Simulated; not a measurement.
# Slabs of Al (fcc) compared

All values below come from PBE (plane waves to 420 eV, PAW).

Model cells with vacuum, atoms relaxed in the symmetry of the start, in-plane lattice held; no spin polarisation, no spin-orbit coupling. Bare faces use the smallest surface cell. Energies are static and count from the bulk.

```
slab, as cut                 thickness (Å)  work function (eV)  excess energy per area of a face (J/m²)
---------------------------  -------------  ------------------  ---------------------------------------
(100) film, 7 layers, bare            12.1                4.23                                     0.96
(110) film, 10 layers, bare           12.9                4.08                                     1.00
(111) film, 7 layers, bare            14.0                   …                                        …
```

Q: Complete the blanks.

A: 
- (111) film, 7 layers, bare, work function (eV): 4.04
- (111) film, 7 layers, bare, excess energy per area of a face (J/m²): 0.83
